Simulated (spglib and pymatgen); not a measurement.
LuSeO3F in P2₁/c

Space group P2₁/c (No. 14); a = 6.5453 Å, b = 6.8983 Å, c = 7.1031 Å, α = γ = 90.00°, β = 98.07°

```
atom  site  symmetry       x       y       z
----  ----  --------  ------  ------  ------
Lu      4e         1  0.1370  0.6417  0.3256
Se      4e         1  0.3522  0.1205  0.2900
O       4e         1  0.5210  0.1868  0.1377
O       4e         1  0.1716  0.9705  0.1464
O       4e         1  0.1735  0.3094  0.2785
F       4e         1  0.1640  0.6214  0.0273
```

List all atoms of the conventional cell.

24 atoms, in fractional coordinates:

| atom | x | y | z |
|---|---|---|---|
| Lu | 0.1370 | 0.6417 | 0.3256 |
| Lu | 0.1370 | 0.8583 | 0.8256 |
| Lu | 0.8630 | 0.1417 | 0.1744 |
| Lu | 0.8630 | 0.3583 | 0.6744 |
| Se | 0.3522 | 0.1205 | 0.2900 |
| Se | 0.3522 | 0.3795 | 0.7900 |
| Se | 0.6478 | 0.6205 | 0.2100 |
| Se | 0.6478 | 0.8795 | 0.7100 |
| O | 0.4790 | 0.6868 | 0.3623 |
| O | 0.4790 | 0.8132 | 0.8623 |
| O | 0.5210 | 0.1868 | 0.1377 |
| O | 0.5210 | 0.3132 | 0.6377 |
| O | 0.1716 | 0.5295 | 0.6464 |
| O | 0.1716 | 0.9705 | 0.1464 |
| O | 0.8284 | 0.0295 | 0.8536 |
| O | 0.8284 | 0.4705 | 0.3536 |
| O | 0.1735 | 0.1906 | 0.7785 |
| O | 0.1735 | 0.3094 | 0.2785 |
| O | 0.8265 | 0.6906 | 0.7215 |
| O | 0.8265 | 0.8094 | 0.2215 |
| F | 0.1640 | 0.6214 | 0.0273 |
| F | 0.1640 | 0.8786 | 0.5273 |
| F | 0.8360 | 0.1214 | 0.4727 |
| F | 0.8360 | 0.3786 | 0.9727 |

The structure is the DFT-relaxed one (GGA, GGA+U or r2SCAN) of Materials Project entry mp-555022. Worked out with spglib and pymatgen to 0.01 Å.
